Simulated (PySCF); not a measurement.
Gas-phase reaction: 2 GaH(CH3)2 + CH3 + CH3CO (acetyl) → 2 Ga(CH3)3 + HCHO (formaldehyde)

Computed with PySCF and rigid-rotor harmonic-oscillator thermochemistry at 1 bar. † marks an energy on the PBE0/def2-TZVP geometry and frequencies; other levels use their own. MP2 and CCSD(T) freeze the core. 6-31G* has spherical d functions here. Open shells (unrestricted): CH3 (multiplicity 2), CH3CO (acetyl) (multiplicity 2); the rest are closed-shell singlets. B3LYP is the form with VWN-RPA correlation. Ga: all electrons, no relativistic terms. GaH(CH3)2: computed as isolated molecules; such fragments, hydroxides, amides, oligomers or adducts are transient or little studied in the gas. MP2 isn't extrapolated to the basis-set limit. CCSD(T) isn't extrapolated to the basis-set limit.

```
level              ΔH°(298 K), kJ
-----------------  --------------
B3LYP/6-31G*                 -317
B3LYP/def2-TZVP†             -312
CCSD(T)/def2-SVP†            -327
HF/6-31G*                    -218
HF/def2-TZVP†                 [?]
MP2/def2-SVP†                -343
MP2/def2-TZVPP†               [?]
PBE0/def2-SVP†               -329
r2SCAN/def2-TZVP†             [?]
LDA/def2-TZVP†                [?]
```

Problem. Fill in the missing entries.

Solution. 
- HF/def2-TZVP†, ΔH°(298 K), kJ: -217
- MP2/def2-TZVPP†, ΔH°(298 K), kJ: -371
- r2SCAN/def2-TZVP†, ΔH°(298 K), kJ: -311
- LDA/def2-TZVP†, ΔH°(298 K), kJ: -388
